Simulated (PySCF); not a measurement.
C3H4O2, SMILES C(/O)=C/C=O. Atoms are numbered in the order given.

```xyz
9

O     -0.8888    -1.2670     0.0000
C      0.3442    -1.2368     0.0000
C      1.1070    -0.0093     0.0000
C      0.4309     1.1791     0.0000
O     -0.8766     1.2838     0.0000
H      0.9086    -2.1964     0.0000
H      2.1974    -0.0275     0.0000
H      0.9520     2.1457     0.0000
H     -1.2276     0.3459     0.0000
```

The structure is a stationary point at ωB97X-D3(BJ)/def2-SVP. The values are those of a single conformer.

All values below come from PBE0/def2-TZVP run with PySCF.

Gas-phase values at a fixed geometry.

**Question.** Estimate the frontier levels, gap, dipole moment and polarisability. (Estimate from the structure and the level; the computed values follow.)

**Answer.** 
- highest occupied level = -7.44 eV
- lowest empty level = -1.76 eV
- orbital gap = 5.68 eV
- dipole moment = 0.541 e·Å
- quadrupole, principal values (traceless, Buckingham form, about the centre of nuclear charge) = -1.76, -0.05, 1.81 D·Å
- mean static polarisability = 43.5 bohr³ (6.45 Å³)
- polarisability, principal values = 26.2, 46.1, 58.3 bohr³
